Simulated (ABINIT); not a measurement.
## Input and output of a self-consistent single point for V (Im-3m, 1 atom in the cell) (ABINIT)

Computed with PBE, norm-conserving pseudopotentials (PseudoDojo nc-sr-05 PBE standard) (plane waves; ABINIT).

This input was run:

```
# V, PseudoDojo nc-sr-05 PBE standard
pp_dirpath "./"
pseudos "V.upf"
acell 3*1.0 Angstrom
rprim
        -1.5087880000    1.5087880000    1.5087880000
         1.5087880000   -1.5087880000    1.5087880000
         1.5087880000    1.5087880000   -1.5087880000
natom 1
ntypat 1
znucl 23
typat 1
xcart    0.0000000000    0.0000000000    0.0000000000
ecut 1143 eV
ixc 11
occopt 3
tsmear 0.00367493
nband 12
kptopt 1
ngkpt 15 15 15
nshiftk 1
shiftk 0 0 0
nstep 50
toldfe 1.0e-09
prtwf 0
prtden 0
enunit 2
```

The program printed (abridged):

```
 Symmetries : space group Im -3 m (#229); Bravais cI (body-center cubic)

 -outvars: echo values of preprocessed input variables --------
            acell      1.8897261329E+00  1.8897261329E+00  1.8897261329E+00 Bohr
             ecut      4.20044789E+01 Hartree
           enunit           2
              ixc          11
         kptrlatt       15    0    0      0   15    0      0    0   15
          kptrlen      7.40762479E+01
            natom           1
            nband          12
            ngfft          30      30      30
             nkpt         120
            nstep          50
             nsym          48
           ntypat           1
           occopt           3
            rprim     -1.5087880000E+00  1.5087880000E+00  1.5087880000E+00
                       1.5087880000E+00 -1.5087880000E+00  1.5087880000E+00
                       1.5087880000E+00  1.5087880000E+00 -1.5087880000E+00
          spgroup         229
           toldfe      1.00000000E-09 Hartree
           tsmear      3.67493000E-03 Hartree
            typat      1
            znucl       23.00000

== DATASET  1 ==================================================================

 Exchange-correlation functional for the present dataset will be:
  GGA: Perdew-Burke-Ernzerhof functional - ixc=11
 Citation for XC functional:
  J.P.Perdew, K.Burke, M.Ernzerhof, PRL 77, 3865 (1996)

 Real(R)+Recip(G) space primitive vectors, cartesian coordinates (Bohr,Bohr^-1):
 R(1)= -2.8511961  2.8511961  2.8511961  G(1)=  0.0000000  0.1753650  0.1753650
 R(2)=  2.8511961 -2.8511961  2.8511961  G(2)=  0.1753650  0.0000000  0.1753650
 R(3)=  2.8511961  2.8511961 -2.8511961  G(3)=  0.1753650  0.1753650  0.0000000
 Unit cell volume ucvol=  9.2713134E+01 bohr^3
 Angles (23,13,12)=  1.09471221E+02  1.09471221E+02  1.09471221E+02 degrees

 getcut: wavevector=  0.0000  0.0000  0.0000  ngfft=  30  30  30
         ecut(hartree)=     42.004   => boxcut(ratio)=   2.08219

12 -101130 2 -1 1536                          pspcod,pspxc,lmax,lloc,mmax
     nproj     2     2     2

   1.79632871E+02                                ecore*ucvol(ha*bohr**3)

_setup2: Arith. and geom. avg. npw (full set) are    1205.259    1205.250

--- !BeginCycle
solver: {iscf: 7, nstep: 50, nline: 4, wfoptalg: 0, }
tolerances: {toldfe: 1.00E-09, }
...

     iter   Etot(hartree)      deltaE(h)  residm     vres2
 ETOT  1  -73.759966930054    -7.376E+01 3.207E-01 6.573E+01
 ETOT  2  -73.785893860829    -2.593E-02 2.119E-02 8.180E+01
 ETOT  3  -73.809699268528    -2.381E-02 4.494E-03 8.825E-03
 ETOT  4  -73.809703030236    -3.762E-06 6.692E-04 1.411E-04
 ETOT  5  -73.809703045159    -1.492E-08 5.093E-04 5.016E-06
 ETOT  6  -73.809703046566    -1.407E-09 4.639E-04 6.209E-09
 ETOT  7  -73.809703046567    -4.974E-13 4.417E-04 2.920E-11
 ETOT  8  -73.809703046566     4.263E-13 4.580E-04 2.519E-13

 At SCF step    8, etot is converged :
  for the second time, diff in etot=  4.263E-13 < toldfe=  1.000E-09

 Cartesian components of stress tensor (hartree/bohr^3)
  sigma(1 1)=  1.13085872E-04  sigma(3 2)=  0.00000000E+00
  sigma(2 2)=  1.13085872E-04  sigma(3 1)=  0.00000000E+00
  sigma(3 3)=  1.13085872E-04  sigma(2 1)=  0.00000000E+00

 ----iterations are completed or convergence reached----

 reduced coordinates (array xred) for    1 atoms
       0.000000000000      0.000000000000      0.000000000000
 cartesian forces (eV/Angstrom) at end:
    1     -0.00000000000000    -0.00000000000000    -0.00000000000000
 frms,max,avg= 0.0000000E+00 0.0000000E+00   0.000E+00  0.000E+00  0.000E+00 e/A
 length scales=  1.889726132886  1.889726132886  1.889726132886 bohr
              =  1.000000000000  1.000000000000  1.000000000000 angstroms
 Fermi (or HOMO) energy (hartree) =   0.45038   Average Vxc (hartree)=  -0.47288
 Eigenvalues (hartree) for nkpt= 120  k points:
 kpt#   1, nband= 12, wtk=  0.00030, kpt=  0.0000  0.0000  0.0000 (reduced coord)
  -1.89299   -0.91287   -0.91287   -0.91287    0.20824    0.46482    0.46482    0.46482
   0.53705    0.53705    1.19927    1.19927
      occupation numbers for kpt#   1
   2.00000    2.00000    2.00000    2.00000    2.00000    0.03863    0.03863    0.03863
   0.00000    0.00000    0.00000    0.00000
 prteigrs : prtvol=0 or 1, do not print more k-points.

 Fermi (or HOMO) energy (eV) =  12.25560   Average Vxc (eV)= -12.86779
 Eigenvalues (   eV  ) for nkpt= 120  k points:
 kpt#   1, nband= 12, wtk=  0.00030, kpt=  0.0000  0.0000  0.0000 (reduced coord)
 -51.51100  -24.84047  -24.84047  -24.84047    5.66656   12.64833   12.64833   12.64833
  14.61385   14.61385   32.63389   32.63389
 prteigrs : prtvol=0 or 1, do not print more k-points.

--- !EnergyTerms
comment             : Components of total free energy in Hartree
kinetic             :  3.03983424003695E+01
hartree             :  1.45460608426220E+01
xc                  : -1.14401444879606E+01
Ewald energy        : -5.39274070145829E+01
psp_core            :  1.93751265747119E+00
local_psp           : -5.59694192564452E+01
non_local_psp       :  6.47434210940072E-01
internal            : -7.38076206475860E+01
'-kT*entropy'       : -2.08239898010241E-03
total_energy        : -7.38097030465661E+01
total_energy_eV     : -2.00846416219272E+03
band_energy         : -7.37283789659061E+00
...

-Cartesian components of stress tensor (GPa)         [Pressure= -3.3271E+00 GPa]
- sigma(1 1)=  3.32710068E+00  sigma(3 2)=  0.00000000E+00
- sigma(2 2)=  3.32710068E+00  sigma(3 1)=  0.00000000E+00
- sigma(3 3)=  3.32710068E+00  sigma(2 1)=  0.00000000E+00

 Calculation completed.
```

The run converged in 8 iterations.

The starting cell has typed, rounded lattice constants, without a prior relaxation at this level. Its lattice was rescaled by a random factor within 2.5 % of one. Spin polarisation is off. With a pressure of about -3 GPa the cell is away from its equilibrium volume at this level.

Cost on one core of a shared machine: roughly 50 s.
